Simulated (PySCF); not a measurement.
Gas-phase reaction: Ti(OH)4 + 4 Cl2 + TiO2 → 2 TiCl4.H2O + 4 O

Energies from PySCF, thermal terms from the rigid-rotor harmonic-oscillator model, ideal gas at 1 bar. † marks an energy on the PBE0/def2-TZVP geometry and frequencies; other levels use their own. MP2 freezes the core. 6-31G* has spherical d functions here. Open shells (unrestricted): O (multiplicity 3, electronic degeneracy 9); the rest are closed-shell singlets. Spin-orbit splitting is ignored; it lowers the true energy and changes the entropy of O. B3LYP is the form with VWN-RPA correlation. Adducts (TiCl4.H2O) have no counterpoise correction, and HF, PBE, BLYP, B3LYP and PBE0 lack dispersion. Ti(OH)4, TiCl4.H2O: computed as isolated molecules; such fragments, hydroxides, amides, oligomers or adducts are transient or little studied in the gas. MP2 isn't extrapolated to the basis-set limit; its ΔH°(298 K) is 360.5 kJ in def2-SVP and 548.3 kJ in def2-TZVPP. The harmonic model lacks anharmonicity and excited electronic states, which grow with temperature; levels with a mode under 35 cm⁻¹ are left out. Soft modes under 120 cm⁻¹ make the harmonic entropy rough for TiCl4.H2O.

ΔH° and ΔS° at 298 K: B3LYP/6-31G* 446 kJ, -10 J/K; BLYP/def2-TZVP† 666 kJ, -17 J/K; HF/def2-TZVP† -482 kJ, -17 J/K; M06-2X/def2-TZVP† 442 kJ, -17 J/K; MP2/def2-SVP† 361 kJ, -17 J/K.

Task: With the heat capacities included, give log10 K (1 bar) at 500, 600, 800, 1600, 1800 K from B3LYP/6-31G*, BLYP/def2-TZVP†, HF/def2-TZVP†, M06-2X/def2-TZVP†, MP2/def2-SVP†.

Result: 
```json
[
 {"T (K)": "500", "B3LYP/6-31G*": "-46.9", "BLYP/def2-TZVP†": "-70.2", "HF/def2-TZVP†": "49.7", "M06-2X/def2-TZVP†": "-46.8", "MP2/def2-SVP†": "-38.3"},
 {"T (K)": "600", "B3LYP/6-31G*": "-38.9", "BLYP/def2-TZVP†": "-58.5", "HF/def2-TZVP†": "41.5", "M06-2X/def2-TZVP†": "-38.9", "MP2/def2-SVP†": "-31.8"},
 {"T (K)": "800", "B3LYP/6-31G*": "-28.9", "BLYP/def2-TZVP†": "-43.6", "HF/def2-TZVP†": "31.3", "M06-2X/def2-TZVP†": "-29.0", "MP2/def2-SVP†": "-23.7"},
 {"T (K)": "1600", "B3LYP/6-31G*": "-13.4", "BLYP/def2-TZVP†": "-20.9", "HF/def2-TZVP†": "16.6", "M06-2X/def2-TZVP†": "-13.6", "MP2/def2-SVP†": "-10.9"},
 {"T (K)": "1800", "B3LYP/6-31G*": "-11.6", "BLYP/def2-TZVP†": "-18.3", "HF/def2-TZVP†": "15.0", "M06-2X/def2-TZVP†": "-11.8", "MP2/def2-SVP†": "-9.5"}
]
```
